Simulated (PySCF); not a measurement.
Gas-phase reaction: 3 BH + N2 + NH3 ⇌ borazine

Energies from PySCF (xtb for GFN2), thermal terms from the rigid-rotor harmonic-oscillator model, ideal gas at 1 bar. † marks an energy on the PBE0/def2-TZVP geometry and frequencies; other levels use their own. MP2 and CCSD(T) freeze the core. All species are closed-shell singlets. MP2 isn't extrapolated to the basis-set limit; its ΔH°(298 K) is -1886.8 kJ in def2-SVP and -1845.2 kJ in def2-TZVPP. CCSD(T) isn't extrapolated to the basis-set limit. The harmonic model lacks anharmonicity and excited electronic states, which grow with temperature; levels with a mode under 35 cm⁻¹ are left out.

ΔH° and ΔS° at 298 K: CCSD(T)/def2-SVP† -1770 kJ, -612 J/K; GFN2-xTB -2151 kJ, -606 J/K; M06-2X/def2-TZVP† -1857 kJ, -612 J/K; MP2/def2-SVP† -1887 kJ, -612 J/K.

### Question
With the heat capacities included, give log10 K (1 bar) at 500, 800, 1000, 1800, 2500 K from CCSD(T)/def2-SVP†, GFN2-xTB, M06-2X/def2-TZVP†, MP2/def2-SVP†.

### Answer
```tsv
T (K)	CCSD(T)/def2-SVP†	GFN2-xTB	M06-2X/def2-TZVP†	MP2/def2-SVP†
500	152.7	192.8	161.8	164.9
800	83.1	108.4	88.8	90.7
1000	60.0	80.3	64.5	66.1
1800	19.2	30.8	21.7	22.6
2500	5.2	13.8	7.0	7.6
```
